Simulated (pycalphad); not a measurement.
All values are pycalphad results on the COST 507 light-alloy database (1999) (1 atm), not direct measurements. These are 1990s assessments: newer ones move some temperatures and phases. Diffusion is slow at the low end, where real alloys seldom reach equilibrium.

Task: How does the equilibrium phase assembly of Fe-6.07Mn (at.%) change on cooling from 2050 K to 550 K?

Result: 
| T (K) | phases above | phases below |
|---|---|---|
| 1780.7 | liquid | bcc + liquid |
| 1771.4 | bcc + liquid | bcc |
| 1734.9 | bcc | bcc + fcc |
| 1734.2 | bcc + fcc | fcc |
| 995.2 | fcc | bcc + fcc |
Changes were sought between steps of 75 K, so a narrower field can be missed.
